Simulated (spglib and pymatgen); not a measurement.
Space group P2₁/c (No. 14); a = 6.094 Å, b = 6.098 Å, c = 6.194 Å, α = γ = 90.00°, β = 112.83°

```
atom  site  symmetry       x       y       z
----  ----  --------  ------  ------  ------
As      4e         1  0.8456  0.1260  0.1259
As      4e         1  0.3383  0.3711  0.1839
Ir      4e         1  0.2722  0.0005  0.2915
```

List all atoms of the conventional cell.

12 atoms, in fractional coordinates:

```csv
atom,x,y,z
As,0.1544,0.6260,0.3741
As,0.1544,0.8740,0.8741
As,0.8456,0.1260,0.1259
As,0.8456,0.3740,0.6259
As,0.3383,0.1289,0.6839
As,0.3383,0.3711,0.1839
As,0.6617,0.6289,0.8161
As,0.6617,0.8711,0.3161
Ir,0.2722,0.0005,0.2915
Ir,0.2722,0.4995,0.7915
Ir,0.7278,0.5005,0.2085
Ir,0.7278,0.9995,0.7085
```

The structure is the DFT-relaxed one (GGA, GGA+U or r2SCAN) of Materials Project entry mp-15649. (spglib and pymatgen; tolerance 0.01 Å.)
